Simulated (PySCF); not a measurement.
Gas-phase reaction: Al + H + HCl = AlH2Cl

Energies from PySCF, thermal terms from the rigid-rotor harmonic-oscillator model, ideal gas at 1 bar. † marks an energy on the PBE0/def2-TZVP geometry and frequencies; other levels use their own. CCSD(T) freezes the core. 6-31G* has spherical d functions here. Open shells (unrestricted): Al (multiplicity 2), H (multiplicity 2); the rest are closed-shell singlets. Spin-orbit splitting is ignored; it lowers the true energy and changes the entropy of Al. AlH2Cl: computed as isolated molecules; such fragments, hydroxides, amides, oligomers or adducts are transient or little studied in the gas. CCSD(T) isn't extrapolated to the basis-set limit.

```csv
level,"ΔH°(298 K), kJ"
CCSD(T)/def2-TZVPP†,-564
HF/6-31G*,…
M06-2X/def2-TZVP†,-576
r2SCAN/def2-TZVP†,-585
ωB97X-V/def2-TZVP†,…
```

Question: Complete the blanks.

Answer: 
- HF/6-31G*, ΔH°(298 K), kJ: -492
- ωB97X-V/def2-TZVP†, ΔH°(298 K), kJ: -590
